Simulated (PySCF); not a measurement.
Gas-phase reaction: 2 ZrCl2(OH)2 + O → ZrCl4.H2O + ZrO2 + 2 OH

Computed with PySCF (xtb for GFN2) and rigid-rotor harmonic-oscillator thermochemistry at 1 bar. † marks an energy on the PBE0/def2-TZVP geometry and frequencies; other levels use their own. MP2 and CCSD(T) freeze the core. Open shells (unrestricted): O (multiplicity 3), OH (multiplicity 2); the rest are closed-shell singlets. GFN2 has no spin-polarisation term. Spin-orbit splitting is ignored; it lowers the true energy and changes the entropy of O, OH. Zr: scalar-relativistic def2 core potential, no spin-orbit coupling. Adducts (ZrCl4.H2O) have no counterpoise correction, and HF, PBE, BLYP, B3LYP and PBE0 lack dispersion. ZrCl2(OH)2, ZrCl4.H2O: computed as isolated molecules; such fragments, hydroxides, amides, oligomers or adducts are transient or little studied in the gas. MP2 isn't extrapolated to the basis-set limit. CCSD(T) isn't extrapolated to the basis-set limit. Warning, large T1 diagnostic: ZrO2 (CCSD(T)/def2-SVP†).

```tsv
level	ΔH°(298 K), kJ
CCSD(T)/def2-SVP†	681
GFN2-xTB	622
HF/def2-TZVP†	…
M06-2X/def2-TZVP†	671
MP2/def2-SVP†	647
PBE/def2-SVP	630
PBE/def2-TZVP†	…
PBE0/def2-SVP†	…
PBE0/def2-TZVP	642
LDA/def2-TZVP†	…
ωB97M-V/def2-TZVP†	671
```

**Question.** Complete the blanks.

**Answer.** 
- HF/def2-TZVP†, ΔH°(298 K), kJ: 787
- PBE/def2-TZVP†, ΔH°(298 K), kJ: 593
- PBE0/def2-SVP†, ΔH°(298 K), kJ: 677
- LDA/def2-TZVP†, ΔH°(298 K), kJ: 654
